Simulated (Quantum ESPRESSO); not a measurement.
Band structure of Sr2ZnMoO6 (I4/m, 10 atoms in the cell).

```yaml
crystal:
  lattice:
    - [-2.79341, 2.79341, 3.99320]
    - [2.79341, -2.79341, 3.99320]
    - [2.79341, 2.79341, -3.99320]
  atoms:
    - { symbol: Sr, position: [0.75000, 0.25000, 0.50000] }
    - { symbol: Sr, position: [0.25000, 0.75000, 0.50000] }
    - { symbol: Zn, position: [0.00000, 0.00000, 0.00000] }
    - { symbol: Mo, position: [0.50000, 0.50000, 0.00000] }
    - { symbol: O, position: [0.26114, 0.26114, 0.00000] }
    - { symbol: O, position: [0.73886, 0.73886, 0.00000] }
    - { symbol: O, position: [0.29333, 0.22558, 0.51891] }
    - { symbol: O, position: [0.22558, 0.70667, 0.93225] }
    - { symbol: O, position: [0.70667, 0.77442, 0.48109] }
    - { symbol: O, position: [0.77442, 0.29333, 0.06775] }
```

Method of the run: PBEsol, PseudoDojo standard norm-conserving (PBESOL) pseudopotentials (plane waves; Quantum ESPRESSO).

Settings: ecutwfc = 85 Ry; occupations = smearing; smearing = cold; degauss = 0.0147 Ry; potentials = {Sr: Sr.upf, Zn: Zn.upf, Mo: Mo.upf, O: O.upf}; K_POINTS = automatic 2 2 2 0 0 0; conv_thr = 1e-10 Ry.

The starting cell comes from a database of published structures (which also holds non-ambient and calculated ones), without a prior relaxation at this level.

Problem. Predict the gap along the standard path and the places of the band edges.

Solution. The gap along the path is 2.13 eV, from N to X; the smallest direct gap on it is 2.38 eV. Another conduction valley lies within 0.1 eV, so the order of the valleys is not sure.

Levels in eV from the top of the valence band on the SCF mesh, bands 42 to 49:
```tsv
point	42	43	44	45	46	47	48	49
Γ	-0.69	-0.41	-0.23	-0.23	2.37	2.37	2.41	5.19
X	-1.04	-1.03	-0.66	-0.25	2.13	2.88	3.06	4.80
Y	-1.06	-0.87	-0.60	-0.42	2.55	2.57	3.06	5.29
S	-0.92	-0.89	-0.50	-0.42	2.34	2.87	2.96	5.23
Z	-1.05	-0.90	-0.90	-0.31	2.17	3.08	3.08	4.68
S1	-0.92	-0.89	-0.50	-0.42	2.34	2.87	2.96	5.23
N	-0.73	-0.61	-0.05	0.00	2.38	2.51	2.67	6.63
P	-0.78	-0.68	-0.61	-0.61	2.57	2.57	2.96	5.38
Y1	-1.06	-0.87	-0.60	-0.42	2.55	2.57	3.06	5.29
```
